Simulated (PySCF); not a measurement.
These are B3LYP-D3(BJ)/def2-TZVP // BP86-D3(BJ)/def2-SVP (PySCF 2.14.0) values and carry that method's errors. Gas-phase values, no solvent. One relaxed conformer stands for a flexible species; it need not be the lowest. B3LYP has the VWN-RPA correlation part, as in Gaussian. 

Reference species: [Nb(Cl)5] (neutral, multiplicity 1).

The HOMO–LUMO gap is 4.30 eV and the charge on the central atom (Mulliken) is 1.27 e. The HOMO comes out as -8.92 eV.

After one change: the HOMO–LUMO gap rises by 2.05 eV; the charge on the central atom (Mulliken) rises by 0.64 e; the HOMO rises by 0.58 eV.

**Question.** Name the change that produced these shifts. The new species is one of these.
(A) [Nb(OH)5]
(B) [Nb(Cl)2(OH)3]
(C) [Nb(Cl)(OH)4]
(D) [Nb(Cl)3(OH)2]

**Answer.** A, [Nb(OH)5]
